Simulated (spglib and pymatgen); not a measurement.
LaAl: orthorhombic, a = 9.4714 Å, b = 7.7946 Å, c = 5.7423 Å, α = 90.00°, β = 90.00°, γ = 90.00°.

### Question
Give the spacings of the planes (210) and (231) and the angle between them.

### Answer
d(210) = 4.047 Å, d(231) = 2.117 Å, angle between normals 36.4°; both lie in the zone [1 -2 4].

### Question
Compute d for (-1 2 -1) and (-1 3 0) and their interplanar angle.

### Answer
d(-1 2 -1) = 3.053 Å, d(-1 3 0) = 2.506 Å, angle between normals 32.8°; both lie in the zone [3 1 -1].

### Question
Give the spacings of the planes (1 3 -1) and (133) and the angle between them.

### Answer
d(1 3 -1) = 2.297 Å, d(133) = 1.521 Å, angle between normals 76.2°; both lie in the zone [3 -1 0].

Coordinates from mp-12684 of the Materials Project (computed, not measured). By spglib and pymatgen, symprec 0.01 Å.
